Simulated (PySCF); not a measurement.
Gas-phase reaction: 3 CH2NH + 6 C = 3 HNC + C6H6

Computed with PySCF (xtb for GFN2) and rigid-rotor harmonic-oscillator thermochemistry at 1 bar. † marks an energy on the PBE0/def2-TZVP geometry and frequencies; other levels use their own. MP2 and CCSD(T) freeze the core. Open shells (unrestricted): C (multiplicity 3); the rest are closed-shell singlets. GFN2 has no spin-polarisation term. Spin-orbit splitting is ignored; it lowers the true energy and changes the entropy of C. CH2NH: computed as isolated molecules; such fragments, hydroxides, amides, oligomers or adducts are transient or little studied in the gas. MP2 isn't extrapolated to the basis-set limit. CCSD(T) isn't extrapolated to the basis-set limit.

MP2/def2-SVP† gives ΔH°(298 K) = -3972 kJ.

Task: What do GFN2-xTB, CCSD(T)/def2-SVP†, ωB97M-V/def2-TZVP† give?

Result: GFN2-xTB: -5013 kJ; CCSD(T)/def2-SVP†: -3788 kJ; ωB97M-V/def2-TZVP†: -3937 kJ. For scale, ΔH°(298 K) is -3972 kJ at this level, -3937 kJ at ωB97M-V/def2-TZVP†, and runs from -5013 to -2832 kJ over the 18 levels computed.
